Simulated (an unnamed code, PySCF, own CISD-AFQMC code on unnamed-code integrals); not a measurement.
Members of the series SiXY, Y = H; each row names its spin state. Isolated molecules, 0 K electronic values unless said otherwise. One relaxed conformer stands for each flexible species; it need not be the lowest. Strings in code marks are SMILES.

Quantity: adiabatic spin-state energy, in kJ/mol. HF references are unrestricted for open shells and restricted for singlets. The restricted reference of `[SiH2]`, `F[SiH]`, `[SiH]Cl`, `O[SiH]` and `[SiH]S` is unstable towards unrestricted orbitals. AFQMC values (own CISD-AFQMC code on the unnamed code integrals) carry a statistical error of up to ±1.15 kJ/mol (one standard error) and the bias of the phaseless constraint.

Level 1: composite: frozen-core CCSD(T) with HF/cc-pVQZ and the correlation energy extrapolated as X^-3 from cc-pVTZ and cc-pVQZ, plus phaseless AFQMC minus CCSD(T) in cc-pVTZ // PBE0-D3(BJ)/def2-TZVP (unnamed code)
Level 2: composite: frozen-core CCSD(T) with HF/cc-pV5Z and the correlation energy extrapolated as X^-3 from cc-pVQZ and cc-pV5Z, plus CCSDT(Q) minus CCSD(T) in cc-pVDZ // PBE0-D3(BJ)/def2-TZVP (unnamed code)
Level 3: frozen-core CCSD(T)/6-31g // PBE0-D3(BJ)/def2-TZVP (unnamed code)
Level 4: PBE0-D3(BJ)/def2-TZVP (PySCF)

| species | level 2 | level 3 | level 4 |
|---|---|---|---|
| `[SiH]S`: multiplicity 3 minus multiplicity 1 | 151.8 | 117.2 | 130.5 |
| `F[SiH]`: multiplicity 3 minus multiplicity 1 | 162.1 | 144.2 | 138.0 |
| `[SiH2]`: multiplicity 3 minus multiplicity 1 | 85.7 | 43.6 | 62.8 |
| `O[SiH]`: multiplicity 3 minus multiplicity 1 | 166.5 | 148.8 | 142.2 |
| `[SiH]Cl`: multiplicity 3 minus multiplicity 1 | 143.0 | 114.0 | 120.1 |

### Question
What does level 1 give for each?

### Answer

- `[SiH]S`: multiplicity 3 minus multiplicity 1: 149.8
- `F[SiH]`: multiplicity 3 minus multiplicity 1: 160.3
- `[SiH2]`: multiplicity 3 minus multiplicity 1: 85.2
- `O[SiH]`: multiplicity 3 minus multiplicity 1: 167.5
- `[SiH]Cl`: multiplicity 3 minus multiplicity 1: 142.4
